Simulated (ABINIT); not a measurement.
Planning a run of ABINIT 10.8.3 on TiO2 (Anatase). The input:

```
acell 3*1.0 Angstrom
rprim 
  -1.892100000000 1.892100000000 4.757300000000
  1.892100000000 -1.892100000000 4.757300000000
  1.892100000000 1.892100000000 -4.757300000000
ntypat 2
znucl 22 8
natom 6
typat 1 1 2 2 2 2
xred 
  0.000000000000 0.000000000000 0.000000000000
  0.750000000000 0.250000000000 0.500000000000
  0.208100000000 0.208100000000 0.000000000000
  0.958100000000 0.458100000000 0.500000000000
  0.541900000000 0.041900000000 0.500000000000
  0.791900000000 0.791900000000 0.000000000000
pp_dirpath "pseudos"
pseudos "Ti.upf, O.upf"
ecut 38
ngkpt 4 4 4
nshiftk 1
shiftk 0 0 0
kptopt 1
chksymbreak 0
istwfk *1
occopt 1
irdwfk 1
optdriver 4
nband 75
gwcalctyp 0
ecutsigx 38
symsigma 1
nkptgw 3
kptgw 
  0.5000000000 0.5000000000 0.0000000000
  0.0000000000 0.0000000000 0.0000000000
  -0.2500000000 -0.2500000000 0.2500000000
bdgw 
  23 26
  23 26
  23 26
ecuteps 4
irdscr 1
ppmodel 1
indata_prefix "in"
outdata_prefix "out"
tmpdata_prefix "tmp"
```

```sh
OMP_NUM_THREADS=1 mpirun -n 4 abinit run.abi > log
```

**Question.** Estimate wall time and host memory on 4 MPI ranks of Arm Neoverse V2, shared host.

It took 24 s; on shared hardware allow 12 s to 49 s. Peak host memory was 6.8 GiB.

[Paths, hosts, dates, memory and timing lines, banners, echoed tables and standing remarks are left out of the program output.]

[Logs are printed without paths, hosts, clocks, repeated set-up lines and the standing remarks that a program may print on its own settings, such as how far it seeks lower states.]

[Runs of the session that timed out or met a known fault of the program may be left out.]

[Hosts, paths, dates, database ids (printed as entryN), source tags and the programs' standing remarks are cut or masked in the printed files.]

[G0W0 gaps are taken among the corrected bands and points alone; a level outside them can change the order at an edge.]

[Where the unnamed code stands beside ABINIT at settings called matched, ABINIT's density can come from a denser mesh and the files from another edition; pairs whose starting gaps differed by over 0.03 eV were left out, so agreement reads better than it is.]
